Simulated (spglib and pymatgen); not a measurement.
Space group Cmcm (No. 63); a = 6.1663 Å, b = 25.4317 Å, c = 6.0789 Å, α = 90.00°, β = 90.00°, γ = 90.00°

```tsv
atom	site	symmetry	x	y	z
Pb	4c	m2m	0.0000	0.1747	0.7500
Pb	4c	m2m	0.0000	0.4530	0.2500
Pb	4c	m2m	0.0000	0.6526	0.2500
Pb	4c	m2m	0.0000	0.0589	0.2500
I	4c	m2m	0.0000	0.2502	0.2500
F	16h	1	0.2686	0.3785	0.0186
F	8e	2..	0.2273	0.0000	0.0000
F	4c	m2m	0.0000	0.5627	0.2500
```

Q: Expand the sites to the full conventional cell.

A: 48 atoms, in fractional coordinates:

```tsv
atom	x	y	z
Pb	0.0000	0.1747	0.7500
Pb	0.0000	0.8253	0.2500
Pb	0.5000	0.3253	0.2500
Pb	0.5000	0.6747	0.7500
Pb	0.0000	0.4530	0.2500
Pb	0.0000	0.5470	0.7500
Pb	0.5000	0.0470	0.7500
Pb	0.5000	0.9530	0.2500
Pb	0.0000	0.3474	0.7500
Pb	0.0000	0.6526	0.2500
Pb	0.5000	0.1526	0.2500
Pb	0.5000	0.8474	0.7500
Pb	0.0000	0.0589	0.2500
Pb	0.0000	0.9411	0.7500
Pb	0.5000	0.4411	0.7500
Pb	0.5000	0.5589	0.2500
I	0.0000	0.2502	0.2500
I	0.0000	0.7498	0.7500
I	0.5000	0.2498	0.7500
I	0.5000	0.7502	0.2500
F	0.2314	0.1215	0.5186
F	0.2314	0.1215	0.9814
F	0.2314	0.8785	0.0186
F	0.2314	0.8785	0.4814
F	0.2686	0.3785	0.0186
F	0.2686	0.3785	0.4814
F	0.2686	0.6215	0.5186
F	0.2686	0.6215	0.9814
F	0.7314	0.3785	0.0186
F	0.7314	0.3785	0.4814
F	0.7314	0.6215	0.5186
F	0.7314	0.6215	0.9814
F	0.7686	0.1215	0.5186
F	0.7686	0.1215	0.9814
F	0.7686	0.8785	0.0186
F	0.7686	0.8785	0.4814
F	0.2273	0.0000	0.0000
F	0.2273	0.0000	0.5000
F	0.2727	0.5000	0.0000
F	0.2727	0.5000	0.5000
F	0.7273	0.5000	0.0000
F	0.7273	0.5000	0.5000
F	0.7727	0.0000	0.0000
F	0.7727	0.0000	0.5000
F	0.0000	0.4373	0.7500
F	0.0000	0.5627	0.2500
F	0.5000	0.0627	0.2500
F	0.5000	0.9373	0.7500
```

Coordinates from mp-28087 of the Materials Project (computed, not measured). (spglib and pymatgen; tolerance 0.01 Å.)
